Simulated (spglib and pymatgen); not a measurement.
Sm(MnSn)₆: a form to analyse

A powder of Sm(MnSn)6 is hexagonal.

Simulated powder pattern, Co Kα, λ = 1.79026 Å (kinematic, ideal powder, no thermal factors, no anomalous dispersion; the 18 strongest lines at most, above 1 %, up to 2θ = 90°):

```csv
2θ (°),I/Imax (%)
34.00,9.8
36.48,100
40.20,42
42.38,28
43.28,88
45.88,21
48.49,45
50.72,22
50.89,16
55.40,15
59.99,12
65.66,19
68.17,18
70.36,21
76.04,6.7
76.18,9.4
77.52,29
83.09,33
```

Q: Assign Miller indices and find the cell.

A: Centring P, a = 5.7193 Å, b = 5.7193 Å, c = 9.1855 Å, α = 90.00°, β = 90.00°, γ = 120.00°. Lines: 34.00° (0003), 36.48° (1 1 -2 0), 40.20° (1 0 -1 3), 42.38° (2 0 -2 0), 43.28° (1 1 -2 2), 45.88° (0004), 48.49° (2 0 -2 2), 50.72° (1 1 -2 3), 50.89° (1 0 -1 4), 55.40° (2 0 -2 3), 59.99° (1 1 -2 4), 65.66° (3 0 -3 0), 68.17° (2 1 -3 3), 70.36° (3 0 -3 2), 76.04° (3 0 -3 3), 76.18° (2 1 -3 4), 77.52° (2 2 -4 0), 83.09° (1 1 -2 6). The structure behind the pattern has space group P6/mmm (No. 191); the lines alone need not fix it.

Coordinates from mp-1104709 of the Materials Project (computed, not measured). (spglib and pymatgen; tolerance 0.01 Å.)
